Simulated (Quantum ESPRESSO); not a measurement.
Quantum ESPRESSO run on KCl (I4mm, 2 atoms in the cell): self-consistent single point.

Level of theory: PBE, SSSP 1.1.2 efficiency (PBE) pseudopotentials (plane waves; Quantum ESPRESSO).

The change in words: lattice scaled by 0.98; K_POINTS: automatic 3 3 3 0 0 0 → automatic 8 8 8 0 0 0. Reference geometry:
```
KCl
1.0
    2.21718    -2.21718     3.13557
    2.21718     2.21718     3.13557
   -2.21718    -2.21718     3.13557
K Cl
1 1
Cartesian
  0.03536  -0.03536   0.00000
  0.00000  -4.43436   3.13557
```

Reference input (self-consistent single point, DFT, PBE, plane waves, SSSP 1.1.2 efficiency (PBE) pseudopotentials): ecutwfc = 50 Ry; ecutrho = 400 Ry; occupations = smearing; smearing = fd; degauss = 0.00147 Ry; potentials = {K: K.pbe-spn-kjpaw_psl.1.0.0.UPF, Cl: cl_pbe_v1.4.uspp.F.UPF}; K_POINTS = automatic 3 3 3 0 0 0; conv_thr = 1e-10 Ry. This run's input differs from it in these lines:

```diff
@@ -10,3 +10,3 @@
     ibrav = 7,
-    celldm(1) = 8.3797231954,
+    celldm(1) = 8.2121295333,
     celldm(3) = 1.414213562373,
@@ -27,6 +27,6 @@
 ATOMIC_POSITIONS {angstrom}
-K     0.0353551407   -0.0353551407    0.0000000000
-Cl    0.0000000000   -4.4343585487    3.1355650000
+K     0.0346480413   -0.0346480413    0.0000000000
+Cl    0.0000000000   -4.3456718020    3.0728540000
 K_POINTS {automatic}
-3 3 3  0 0 0
+8 8 8  0 0 0
```

Output (repeated stretches shortened):

```
     Self-consistent Calculation

     iteration #  1     ecut=    50.00 Ry     beta= 0.70

     Threshold (ethr) on eigenvalues was too large:
     Diagonalizing with lowered threshold

     negative rho (up, down):  1.539E-02 0.000E+00

     total energy              =    -146.56467079 Ry
     estimated scf accuracy    <       0.06804212 Ry

     iteration #  2     ecut=    50.00 Ry     beta= 0.70

     negative rho (up, down):  1.469E-02 0.000E+00

     total energy              =    -146.58440447 Ry
     estimated scf accuracy    <       0.01794971 Ry

     iteration #  3     ecut=    50.00 Ry     beta= 0.70

     negative rho (up, down):  1.444E-02 0.000E+00

     total energy              =    -146.58804506 Ry
     estimated scf accuracy    <       0.00031102 Ry

   [... 4 blocks of this kind left out ...]

     iteration #  8     ecut=    50.00 Ry     beta= 0.70

     negative rho (up, down):  1.451E-02 0.000E+00

     total energy              =    -146.58811519 Ry
     estimated scf accuracy    <          2.2E-10 Ry

     iteration #  9     ecut=    50.00 Ry     beta= 0.70

     negative rho (up, down):  1.451E-02 0.000E+00
     End of self-consistent calculation

     the Fermi energy is     2.8830 ev

!    total energy              =    -146.58811519 Ry
     estimated scf accuracy    <          3.1E-11 Ry
     smearing contrib. (-TS)   =       0.00000000 Ry
     internal energy E=F+TS    =    -146.58811519 Ry

     convergence has been achieved in   9 iterations

     negative rho (up, down):  1.451E-02 0.000E+00

     Forces acting on atoms (cartesian axes, Ry/au):

     atom    1 type  1   force =    -0.00247094    0.00247094    0.00000000
     atom    2 type  2   force =     0.00247094   -0.00247094    0.00000000

     Total force =     0.004942     Total SCF correction =     0.000001

     negative rho (up, down):  1.451E-02 0.000E+00
          total   stress  (Ry/bohr**3)                   (kbar)     P=       23.14
   0.00015830  -0.00000293   0.00000000           23.29       -0.43        0.00
  -0.00000293   0.00015830   0.00000000           -0.43       23.29        0.00
   0.00000000   0.00000000   0.00015537            0.00        0.00       22.86

   JOB DONE.
```

The run converged in 9 iterations. Against the reference run the free energy goes up by 17.2 meV/atom, the pressure goes from 0.89 to 2.31 GPa, the largest force goes from 0.070 to 0.090 eV/Å and the gap on the mesh goes from 5.224 to 5.446 eV. The full log also holds: “c_bands:  1 eigenvalues not converged”.

The starting cell has typed, rounded lattice constants, without a prior relaxation at this level. Its lattice was rescaled by up to half a per cent. One atom was moved a little off its site on purpose. For this run, on top of that: lattice scaled by 0.98.

Cost on one core of a shared machine: roughly 60 s.
